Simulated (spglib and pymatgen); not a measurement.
TaTc structure problem

This cell was written in a non-standard basis with a shifted origin.

```yaml
crystal:
  lattice:
    - [3.93750, -1.37218, 1.66548]
    - [-1.56806, -5.23585, -0.60659]
    - [-1.98998, -1.07091, -2.23012]
  atoms:
    - { symbol: Ta, position: [0.31860, 0.04049, 0.99833] }
    - { symbol: Tc, position: [0.31860, 0.54049, 0.99833] }
```

**Question.** Reduce this cell to its standard setting and name the space group.

**Answer.** Cubic, point group m-3m, Pearson symbol cP2, CsCl type structure; the primitive cell holds 2 atoms. Sites, in one of the equivalent choices of origin:

Space group Pm-3m (No. 221); a = 3.1750 Å, b = 3.1750 Å, c = 3.1750 Å, α = 90.00°, β = 90.00°, γ = 90.00°

| atom | site | symmetry | x | y | z |
|---|---|---|---|---|---|
| Ta | 1a | m-3m | 0.0000 | 0.0000 | 0.0000 |
| Tc | 1b | m-3m | 0.5000 | 0.5000 | 0.5000 |

The structure is the DFT-relaxed one (GGA, GGA+U or r2SCAN) of Materials Project entry mp-11572. Worked out with spglib and pymatgen to 0.01 Å.
